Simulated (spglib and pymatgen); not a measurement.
Film: TbHSe, P-6m2 (No. 187), a = b = 3.8510 Å, c = 3.9204 Å, α = β = 90.00°, γ = 120.00°.

Substrate: AlN, P6₃mc (No. 186), a = b = 3.1286 Å, c = 5.0170 Å, α = β = 90.00°, γ = 120.00°; face (110).

Task: How well do low-index faces of TbHSe match AlN (110)? Give a small common cell within about 3 % in length and 1 % in angle.

Result: One answer among several that fit: lattice matching after Zur and McGill, cells up to 250 Å², about 3 % in length and 1 % in angle, strain as put on the film; geometry alone, chemistry at the interface ignored.

```json
[
 {"film face": "(001)", "film meshes": "none", "substrate meshes": "–", "area (Å²)": "–", "side 1 (Å)": "–", "side 2 (Å)": "–", "angle (°)": "–", "strain 1 (%)": "–", "strain 2 (%)": "–"},
 {"film face": "(100)", "film meshes": "13", "substrate meshes": "7", "area (Å²)": "190.3", "side 1 (Å)": "11.94", "side 2 (Å)": "16.00", "angle (°)": "85.0", "strain 1 (%)": "-2.1", "strain 2 (%)": "-0.9"},
 {"film face": "(110)", "film meshes": "none", "substrate meshes": "–", "area (Å²)": "–", "side 1 (Å)": "–", "side 2 (Å)": "–", "angle (°)": "–", "strain 1 (%)": "–", "strain 2 (%)": "–"},
 {"film face": "(101)", "film meshes": "11", "substrate meshes": "8", "area (Å²)": "217.5", "side 1 (Å)": "10.03", "side 2 (Å)": "22.25", "angle (°)": "77.0", "strain 1 (%)": "-2.5", "strain 2 (%)": "+2.1"}
]
```

AlN: Coordinates from mp-661 of the Materials Project (computed, not measured).

Coordinates from mp-1207080 of the Materials Project (computed, not measured). By spglib and pymatgen, symprec 0.01 Å.
